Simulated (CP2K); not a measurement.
Band structure of TiPd (P1, 2 atoms in the cell).

```yaml
crystal:
  lattice:
    - [3.17580, 0.00000, 0.00000]
    - [0.00000, 3.17580, 0.00000]
    - [0.00000, 0.00000, 3.17580]
  atoms:
    - { symbol: Ti, position: [0.51086, 0.50389, 0.50314] }
    - { symbol: Pd, position: [0.98914, 0.99611, 0.99686] }
```

Computed with CP2K with LDA (Pade form), GPW, DZVP-MOLOPT-SR-GTH basis, GTH-PADE potentials (GTH_POTENTIALS).

Settings: CUTOFF = 600 Ry; REL_CUTOFF = 50 Ry; SMEAR/METHOD = GAUSSIAN; SIGMA = 0.05 eV; KPOINTS/SCHEME = MONKHORST-PACK 9 9 9; XC_FUNCTIONAL = PADE; Ti/BASIS_SET = DZVP-MOLOPT-SR-GTH-q12; Ti/POTENTIAL = GTH-PADE-q12; Pd/BASIS_SET = DZVP-MOLOPT-SR-GTH-q18; Pd/POTENTIAL = GTH-PADE-q18; METHOD = GPW; EPS_DEFAULT = 1e-11; EXTRAPOLATION = USE_GUESS; NGRIDS = 5.

The starting cell comes from a database of computed structures (which also holds hypothetical and non-ambient phases and stackings), without a prior relaxation at this level. Its atoms were displaced at random from the sites of space group no. 221. Spin polarisation is off. Values carry the incompleteness of an atom-centred basis.

Levels in eV from the Fermi level, bands 12 to 17:
```json
[
 {"point": "Γ", "12": "-3.10", "13": "-3.08", "14": "-3.08", "15": "0.39", "16": "0.41", "17": "2.07"},
 {"point": "X", "12": "-3.40", "13": "-3.39", "14": "-2.70", "15": "-0.86", "16": "-0.61", "17": "0.33"},
 {"point": "M", "12": "-4.02", "13": "-1.97", "14": "-0.80", "15": "0.40", "16": "0.45", "17": "0.88"},
 {"point": "R", "12": "-1.93", "13": "-1.93", "14": "-1.76", "15": "-1.76", "16": "-1.76", "17": "2.24"}
]
```

Bands cross the Fermi level along this path, so the cell is metallic at this level.

Higher empty bands are left out: an atom-centred basis made for the valence describes them poorly.
